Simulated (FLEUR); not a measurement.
**E(M) of LiMnSe2**

Wanted: E(M) for LiMnSe2, with its minima.

Main program and level: FLEUR MaX-R8.1; PBEsol; all-electron FLAPW, Dirac cores, scalar-relativistic bands.

Report form: the programs' logs are mostly left out.

### 1. The structure

The structure is trigonal, space group P3m1 (No. 156). Conventional cell: a = 3.993 Å, b = 3.993 Å, c = 6.571 Å, α = 90.00°, β = 90.00°, γ = 120.00°. Nearest to Li lie 6 Se at 2.56 to 3.16 Å. Nearest to Mn lie 4 Se at 2.31 to 2.51 Å. Nearest to Se lie 1 Mn at 2.31 Å and 3 Li at 2.56 Å. Nearest to Se lie 3 Mn at 2.51 Å and 3 Li at 3.16 Å. Farther neighbours and most contacts between anions are not listed.

The cell comes from a database of computed structures and need not be the stable phase.

### 2. The free run

The free run tells which range of moments is worth scanning.

inpgen writes inp.xml from crystal.txt; cutoffs, mixing, functional, smearing and local orbitals are then set in the file. The k list default-1 (kpts.xml, not shown) is a Γ-centred 6×6×6 mesh; where the ranks do not divide the number of points, some are split in two of half the weight.

File inp.xml:

```
<?xml version="1.0" encoding="UTF-8" standalone="no"?>
<fleurInput fleurInputVersion="0.39">
   <comment>
      LiMnSe2
   </comment>
   <calculationSetup>
      <cutoffs Kmax="3.46" Gmax="10.4" GmaxXC="10.4" numbands="0"/>
      <scfLoop itmax="130" minDistance="0.00002" maxIterBroyd="15" imix="Anderson" alpha="0.05" precondParam="0.0" spinf="2.0" sdNocoIR="T"/>
      <coreElectrons ctail="T" frcor="F" kcrel="0" coretail_lmax="0"/>
      <xcFunctional name="PBEs" relativisticCorrections="F"/>
      <magnetism jspins="2"/>
      <soc l_soc="F" theta="0.0" phi="0.0" spav="F"/>
      <expertModes spex="0" secvar="F"/>
      <geometryOptimization l_f="F" forcealpha="1.0" forcemix="BFGS" epsdisp="0.00001" epsforce="0.00001"/>
      <ldaU l_linMix="F" mixParam="0.05" spinf="1.0"/>
   </calculationSetup>
   <cell>
      <bzIntegration valenceElectrons="48.0" mode="hist" fermiSmearingEnergy="0.00110248">
         <kPointListSelection listName="default-1"/>
         <xi:include xmlns:xi="http://www.w3.org/2001/XInclude" href="kpts.xml"> </xi:include>
      </bzIntegration>
      <xi:include xmlns:xi="http://www.w3.org/2001/XInclude" href="sym.xml"> </xi:include>
      <bulkLattice scale="1.0">
         <bravaisMatrix>
            <row-1>    7.5464740435648681     0.0000000000000000     0.0000000000000000</row-1>
            <row-2>   -3.7732370217824340     6.5354382307230070     0.0000000000000000</row-2>
            <row-3>    0.0000000000000000     0.0000000000000000    12.4177513024363968</row-3>
         </bravaisMatrix>
      </bulkLattice>
   </cell>
   <atomSpecies>
      <species name="Lithium (Li)" element="Li" atomicNumber="3">
         <mtSphere radius="2.58" gridPoints="853" logIncrement="0.012"/>
         <atomicCutoffs lmax="12" lnonsphr="8"/>
         <electronConfig flipSpins="F">
            <coreConfig>(1s1/2)</coreConfig>
            <valenceConfig>(2s1/2)</valenceConfig>
            <stateOccupation state="(2s1/2)" spinUp="0.500000" spinDown="0.500000"/>
         </electronConfig>
         <energyParameters s="2" p="2" d="3" f="4"/>
      </species>
      <species name="Manganese 4.501" element="Mn" atomicNumber="25">
         <mtSphere radius="2.13" gridPoints="705" logIncrement="0.017"/>
         <atomicCutoffs lmax="12" lnonsphr="8"/>
         <electronConfig flipSpins="F">
            <coreConfig>(1s1/2) (2s1/2) (2p1/2) (2p3/2)</coreConfig>
            <valenceConfig>(3s1/2) (3p1/2) (3p3/2) (4s1/2) (3d3/2) (3d5/2)</valenceConfig>
            <stateOccupation state="(3d3/2)" spinUp="1.7505" spinDown="0.2495"/>
            <stateOccupation state="(3d5/2)" spinUp="3.0" spinDown="0.0"/>
         </electronConfig>
         <energyParameters s="4" p="4" d="3" f="4"/>
         <lo type="SCLO" l="0" n="3" eDeriv="0"/>
         <lo type="SCLO" l="1" n="3" eDeriv="0"/>
      </species>
      <species name="Selenium (Se)" element="Se" atomicNumber="34">
         <mtSphere radius="2.13" gridPoints="705" logIncrement="0.018"/>
         <atomicCutoffs lmax="12" lnonsphr="8"/>
         <electronConfig flipSpins="F">
            <coreConfig>(1s1/2) (2s1/2) (2p1/2) (2p3/2) (3s1/2) (3p1/2) (3p3/2)</coreConfig>
            <valenceConfig>(4s1/2) (3d3/2) (3d5/2) (4p1/2) (4p3/2)</valenceConfig>
            <stateOccupation state="(4p1/2)" spinUp="0.666667" spinDown="0.666667"/>
            <stateOccupation state="(4p3/2)" spinUp="1.333333" spinDown="1.333333"/>
         </electronConfig>
         <energyParameters s="4" p="4" d="3" f="4"/>
      </species>
   </atomSpecies>
   <atomGroups>
      <atomGroup species="Lithium (Li)">
         <relPos label="                   1">.0000000000 .0000000000 -.1773000000</relPos>
         <force calculate="T" relaxXYZ="TTT"/>
      </atomGroup>
      <atomGroup species="Manganese 4.501">
         <relPos label="                   2">1.000/3.000 -1.000/3.000 .3416460000</relPos>
         <force calculate="T" relaxXYZ="TTT"/>
      </atomGroup>
      <atomGroup species="Selenium (Se)">
         <relPos label="                   3">1.000/3.000 -1.000/3.000 -.0094050000</relPos>
         <force calculate="T" relaxXYZ="TTT"/>
      </atomGroup>
      <atomGroup species="Selenium (Se)">
         <relPos label="                   4">-1.000/3.000 1.000/3.000 .4932590000</relPos>
         <force calculate="T" relaxXYZ="TTT"/>
      </atomGroup>
   </atomGroups>
   <output dos="F" band="F" slice="F">
      <bandDOS minEnergy="-.5*Htr" maxEnergy="0.5*Htr" sigma="0.015" storeEVData="T"/>
      <plotting iplot="0" polar="F">
         <plot TwoD="T" vec1="  1.0  0.0  0.0" vec2="  0.0  1.0  0.0" vec3="  0.0  0.0  1.0" zero="  0.0  0.0  0.0" file="plot"/>
      </plotting>
      <moessbauerParams electricFieldGradient="F" isomerShift="F" coreHyperfine="F" valenceHyperfine="F"/>
   </output>
</fleurInput>
```

File crystal.txt:

```
LiMnSe2
&input film=F cartesian=F /
3.99342208658  0.00000000000  0.00000000000
-1.99671104329  3.45840497501  0.00000000000
0.00000000000  0.00000000000  6.57119100000
1.8897261246
1.0 1.0 1.0

4
3 0.00000000000  0.00000000000  0.82270000000
25 0.33333333333  0.66666666667  0.34164600000 : 4.501
34 0.33333333333  0.66666666667  0.99059500000
34 0.66666666667  0.33333333333  0.49325900000

&kpt div1=6 div2=6 div3=6 gamma=T /
```

Started as:

```bash
$ OMP_NUM_THREADS=1 inpgen -f crystal.txt > inpgen.log  # inp.xml is then edited as shown
$ OMP_NUM_THREADS=1 mpirun -n 4 fleur_MPI > fleur.log
```

Elapsed: 62 s, on 4 MPI ranks of Intel Xeon 6975P-C (Granite Rapids), shared host; peak memory 0.53 GiB; 4.1 min of CPU time.

Spin moment in the muffin-tin sphere by atom:

| atom | spin moment in the muffin-tin sphere (μB) |
| --- | --- |
| Li1 | 0.02 |
| Mn2 | 3.73 |
| Se3 | -0.10 |
| Se4 | -0.05 |

This step gave:

```yaml
free_energy: -163872.6769 eV
program_s_band_gap_on_this_mesh_in_a_metal_only_a_level_spacing: 0.06093 eV
magnetization: 4 μB
final_state: ferromagnetic, with opposed induced moments
```

After 26 cycles the largest moment stands at 3.73 μB.

### 3. No spin polarisation

inp.xml: that of step 2 with these lines changed.

```diff
@@ -10,3 +10,3 @@
       <xcFunctional name="PBEs" relativisticCorrections="F"/>
-      <magnetism jspins="2"/>
+      <magnetism jspins="1"/>
       <soc l_soc="F" theta="0.0" phi="0.0" spav="F"/>
@@ -41,3 +41,3 @@
       </species>
-      <species name="Manganese 4.501" element="Mn" atomicNumber="25">
+      <species name="Manganese (Mn)" element="Mn" atomicNumber="25">
          <mtSphere radius="2.13" gridPoints="705" logIncrement="0.017"/>
@@ -47,4 +47,4 @@
             <valenceConfig>(3s1/2) (3p1/2) (3p3/2) (4s1/2) (3d3/2) (3d5/2)</valenceConfig>
-            <stateOccupation state="(3d3/2)" spinUp="1.7505" spinDown="0.2495"/>
-            <stateOccupation state="(3d5/2)" spinUp="3.0" spinDown="0.0"/>
+            <stateOccupation state="(3d3/2)" spinUp="1.000000" spinDown="1.000000"/>
+            <stateOccupation state="(3d5/2)" spinUp="1.500000" spinDown="1.500000"/>
          </electronConfig>
@@ -71,3 +71,3 @@
       </atomGroup>
-      <atomGroup species="Manganese 4.501">
+      <atomGroup species="Manganese (Mn)">
          <relPos label="                   2">1.000/3.000 -1.000/3.000 .3416460000</relPos>
```

crystal.txt: that of step 2 with these lines changed.

```diff
@@ -10,3 +10,3 @@
 3 0.00000000000  0.00000000000  0.82270000000
-25 0.33333333333  0.66666666667  0.34164600000 : 4.501
+25 0.33333333333  0.66666666667  0.34164600000
 34 0.33333333333  0.66666666667  0.99059500000
```

Run time: 33 s. Hardware: 4 MPI ranks; peak memory 0.41 GiB.

Numbers from this step:

```
free energy                                                       : -163871.1389 eV
program's band gap on this mesh (in a metal only a level spacing) : 0.006747 eV
final state                                                       : non-magnetic (no spin polarisation)
```

Its energy lies +1538.0 meV a cell from the free run's.

### 4. Moment fixed at 3.6 μB

Two Fermi energies hold the total moment; the run starts from the free run's density.

inp.xml: that of step 3 with these lines changed.

```diff
@@ -10,3 +10,3 @@
       <xcFunctional name="PBEs" relativisticCorrections="F"/>
-      <magnetism jspins="1"/>
+      <magnetism jspins="2" fixed_moment="3.6"/>
       <soc l_soc="F" theta="0.0" phi="0.0" spav="F"/>
@@ -41,3 +41,3 @@
       </species>
-      <species name="Manganese (Mn)" element="Mn" atomicNumber="25">
+      <species name="Manganese 4.501" element="Mn" atomicNumber="25">
          <mtSphere radius="2.13" gridPoints="705" logIncrement="0.017"/>
@@ -47,4 +47,4 @@
             <valenceConfig>(3s1/2) (3p1/2) (3p3/2) (4s1/2) (3d3/2) (3d5/2)</valenceConfig>
-            <stateOccupation state="(3d3/2)" spinUp="1.000000" spinDown="1.000000"/>
-            <stateOccupation state="(3d5/2)" spinUp="1.500000" spinDown="1.500000"/>
+            <stateOccupation state="(3d3/2)" spinUp="1.7505" spinDown="0.2495"/>
+            <stateOccupation state="(3d5/2)" spinUp="3.0" spinDown="0.0"/>
          </electronConfig>
@@ -71,3 +71,3 @@
       </atomGroup>
-      <atomGroup species="Manganese (Mn)">
+      <atomGroup species="Manganese 4.501">
          <relPos label="                   2">1.000/3.000 -1.000/3.000 .3416460000</relPos>
```

Started as:

```bash
$ OMP_NUM_THREADS=1 mpirun -n 4 fleur_MPI > fleur.log
```

Run time: 55 s. Hardware: 4 MPI ranks; peak memory 0.54 GiB.

This step gave:

```yaml
magnetization: 3.6 μB
```

Its energy lies +191.2 meV a cell from the free run's.

### 5. Moment fixed at 4.5 μB

inp.xml: that of step 4 with these lines changed.

```diff
@@ -10,3 +10,3 @@
       <xcFunctional name="PBEs" relativisticCorrections="F"/>
-      <magnetism jspins="2" fixed_moment="3.6"/>
+      <magnetism jspins="2" fixed_moment="4.5"/>
       <soc l_soc="F" theta="0.0" phi="0.0" spav="F"/>
```

The job ended after 50 s (4 MPI ranks; peak memory 0.54 GiB; 3.3 min of CPU time).

Read from the output:

| Quantity | Value |
| --- | --- |
| magnetization | 4.5 μB |

Its energy lies +135.4 meV a cell from the free run's.

### 6. Moment fixed at 2.7 μB

inp.xml: that of step 5 with these lines changed.

```diff
@@ -10,3 +10,3 @@
       <xcFunctional name="PBEs" relativisticCorrections="F"/>
-      <magnetism jspins="2" fixed_moment="4.5"/>
+      <magnetism jspins="2" fixed_moment="2.7"/>
       <soc l_soc="F" theta="0.0" phi="0.0" spav="F"/>
```

Elapsed: 68 s, on 4 MPI ranks; peak memory 0.55 GiB.

Numbers from this step:

- magnetization: 2.7 μB

Its energy lies +633.1 meV a cell from the free run's.

### 7. Moment fixed at 0.9 μB

inp.xml: that of step 6 with these lines changed.

```diff
@@ -10,3 +10,3 @@
       <xcFunctional name="PBEs" relativisticCorrections="F"/>
-      <magnetism jspins="2" fixed_moment="2.7"/>
+      <magnetism jspins="2" fixed_moment="0.9"/>
       <soc l_soc="F" theta="0.0" phi="0.0" spav="F"/>
```

The job ended after 5 min (4 MPI ranks; peak memory 0.54 GiB).

The run stopped without converging, so none of its numbers is a property of the system.

After 130 cycles the density distance stands at 0.11 me/bohr³, above the threshold of 2e-05.

### 8. A faulty input

A slip in the input shows what the program catches and what it lets pass.

inp.xml: that of step 2 with these lines changed.

```diff
@@ -7,3 +7,3 @@
       <cutoffs Kmax="3.46" Gmax="10.4" GmaxXC="10.4" numbands="0"/>
-      <scfLoop itmax="130" minDistance="0.00002" maxIterBroyd="15" imix="Anderson" alpha="0.05" precondParam="0.0" spinf="2.0" sdNocoIR="T"/>
+      <scfLoop itmax="50" minDistance="0.00002" maxIterBroyd="15" imix="Anderson" alpha="0.05" precondParam="0.0" spinf="2.0" sdNocoIR="T"/>
       <coreElectrons ctail="T" frcor="F" kcrel="0" coretail_lmax="0"/>
@@ -33,3 +33,3 @@
          <mtSphere radius="2.58" gridPoints="853" logIncrement="0.012"/>
-         <atomicCutoffs lmax="12" lnonsphr="8"/>
+         <atomicCutoffs lmax="3" lnonsphr="2"/>
          <electronConfig flipSpins="F">
@@ -43,3 +43,3 @@
          <mtSphere radius="2.13" gridPoints="705" logIncrement="0.017"/>
-         <atomicCutoffs lmax="12" lnonsphr="8"/>
+         <atomicCutoffs lmax="3" lnonsphr="2"/>
          <electronConfig flipSpins="F">
@@ -56,3 +56,3 @@
          <mtSphere radius="2.13" gridPoints="705" logIncrement="0.018"/>
-         <atomicCutoffs lmax="12" lnonsphr="8"/>
+         <atomicCutoffs lmax="3" lnonsphr="2"/>
          <electronConfig flipSpins="F">
```

crystal.txt is that of step 2.

Started as:

```bash
$ OMP_NUM_THREADS=1 inpgen -f crystal.txt > inpgen.log  # inp.xml is then edited as shown
$ OMP_NUM_THREADS=1 mpirun -n 4 fleur_MPI > fleur.log
```

It took 32 s on 4 MPI ranks; peak memory 0.27 GiB; 2.1 min of CPU time.

The run converged, but its input is faulty, so its numbers are not to be trusted.

The fault in the input: angular cutoffs far too low.

Side by side:

| quantity | this run | first run | difference |
| --- | --- | --- | --- |
| largest moment (μB) | 3.7476 | 3.7279 | 0.0198 |
| free energy (eV) | -163873.37 | -163872.68 | -0.691 |

Cut so low, the expansion in the spheres can't match the plane waves at the boundary and loses the higher parts of the density; lmax 8 and lnonsphr 6 are usual.

### 9. The curve

The other moments were run in the same way.

Energy over the lowest against total spin moment:

| total spin moment (μB a cell) | energy over the lowest (meV a cell) |
| --- | --- |
| 0.00 | 1538 |
| 1.80 | 1073 |
| 2.70 | 633 |
| 3.60 | 191 |
| 4.00 | 0 |
| 4.50 | 135 |
| 5.40 | 648 |

Moment, largest sphere moment against total spin moment:

| total spin moment (μB a cell) | moment, largest sphere moment (μB) |
| --- | --- |
| 0.00 | 0 |
| 1.80 | 2.00 |
| 2.70 | 2.80 |
| 3.60 | 3.47 |
| 4.00 | 3.73 |
| 4.50 | 3.81 |
| 5.40 | 4.01 |

### 10. What came out

| Item | Value |
| --- | --- |
| moment of the free run | 4 μB a cell |
| moment of the lowest point | 4 μB a cell |
| energy of the spinless run | 1538 meV a cell over the lowest |

What this shows: The lowest point lies 1538 meV a cell under the spinless run, in free energy at a smearing of 0.03 eV. The point at zero is the spinless run. Opposed orders, which also have no total moment, were not run. The runs at 0.9 μB failed or missed their target, so the curve is unknown there. The minimum lies at a whole number of μB, where the curve can have a kink, as in crystals whose spin channels fill whole shells.

[Logs and program files are shortened in this print: banners, set-up blocks, solver, clock and traceback lines can be left out without a mark of their own.]

[Logs are printed without paths, hosts, clocks, repeated set-up lines and the standing remarks that a program may print on its own settings, such as how far it seeks lower states.]

[Hosts, paths, dates, database ids (printed as entryN), source tags and the programs' standing remarks are cut or masked in the printed files.]

[Where a cell is said to come from a database of computed structures, the database is the Materials Project.]
